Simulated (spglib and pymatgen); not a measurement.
Dy3BWO9: one structure

A powder of Dy3BWO9 is hexagonal.

Simulated powder pattern, Cu Kα, λ = 1.54184 Å (kinematic, ideal powder, no thermal factors, no anomalous dispersion; the 18 strongest lines at most, above 1 %, up to 2θ = 90°):

```
2θ (°)  I/Imax (%)
------  ----------
23.96           18
26.55          100
29.19           98
31.88           21
33.20           25
36.06           25
36.29           27
41.36           11
43.96           22
46.69           26
47.23           17
50.00           32
55.38           14
56.18           15
56.65           37
56.87           17
65.14           19
77.09           12
```

Question: Index the lines and give the lattice centring and cell parameters.

Answer: Centring P, a = 8.5758 Å, b = 8.5758 Å, c = 5.3975 Å, α = 90.00°, β = 90.00°, γ = 120.00°. Lines: 23.96° (2 0 -2 0), 26.55° (1 1 -2 1), 29.19° (2 0 -2 1), 31.88° (1 2 -3 0)+(2 1 -3 0), 33.20° (0002), 36.06° (2 1 -3 1)+(1 2 -3 1), 36.29° (3 0 -3 0), 41.36° (2 0 -2 2), 43.96° (1 3 -4 0)+(3 1 -4 0), 46.69° (1 2 -3 2)+(2 1 -3 2), 47.23° (1 3 -4 1)+(3 1 -4 1), 50.00° (3 0 -3 2), 55.38° (1 1 -2 3), 56.18° (1 3 -4 2)+(3 1 -4 2), 56.65° (3 2 -5 1)+(2 3 -5 1), 56.87° (2 0 -2 3), 65.14° (5 0 -5 1), 77.09° (3 2 -5 3)+(2 3 -5 3). The structure behind the pattern has space group P6₃ (No. 173); the lines alone need not fix it.

Coordinates from mp-556997 of the Materials Project (computed, not measured). Analysis: spglib and pymatgen, 0.01 Å.
